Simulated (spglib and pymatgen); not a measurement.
DyTlPd in P-62m

Space group P-62m (No. 189); a = b = 7.788 Å, c = 3.774 Å, α = β = 90.00°, γ = 120.00°

```csv
atom,site,symmetry,x,y,z
Dy,3g,m2m,0.4024,0.4024,0.5000
Tl,3f,m2m,0.0000,0.2679,0.0000
Pd,2c,-6..,0.3333,0.6667,0.0000
Pd,1b,-62m,0.0000,0.0000,0.5000
```

Problem. Generate every atomic position in the conventional cell.

Solution. 9 atoms, in fractional coordinates:

| atom | x | y | z |
|---|---|---|---|
| Dy | 0.0000 | 0.5976 | 0.5000 |
| Dy | 0.4024 | 0.4024 | 0.5000 |
| Dy | 0.5976 | 0.0000 | 0.5000 |
| Tl | 0.0000 | 0.2679 | 0.0000 |
| Tl | 0.2679 | 0.0000 | 0.0000 |
| Tl | 0.7321 | 0.7321 | 0.0000 |
| Pd | 0.3333 | 0.6667 | 0.0000 |
| Pd | 0.6667 | 0.3333 | 0.0000 |
| Pd | 0.0000 | 0.0000 | 0.5000 |

Coordinates from mp-11373 of the Materials Project (computed, not measured). Worked out with spglib and pymatgen to 0.01 Å.
